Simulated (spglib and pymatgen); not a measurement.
# BaSr$_{3}$ structure problem

```
CELL_PARAMETERS angstrom
     -3.10659     3.10659     6.15468
      3.10659    -3.10659     6.15468
      3.10659     3.10659    -6.15468
ATOMIC_POSITIONS crystal
  Ba 0.00000 0.00000 0.00000
  Sr 0.75000 0.25000 0.50000
  Sr 0.25000 0.75000 0.50000
  Sr 0.50000 0.50000 0.00000
```

Question: Write the same structure as an XYZ file.

Answer: 
```xyz
4
Lattice="-3.1066 3.1066 6.1547 3.1066 -3.1066 6.1547 3.1066 3.1066 -6.1547" Properties=species:S:1:pos:R:3 pbc="T T T"
Ba     0.0000     0.0000     0.0000
Sr     0.0000     3.1066     3.0773
Sr     3.1066     0.0000     3.0773
Sr     0.0000     0.0000     6.1547
```

Coordinates from mp-1183335 of the Materials Project (computed, not measured). (spglib and pymatgen; tolerance 0.01 Å.)
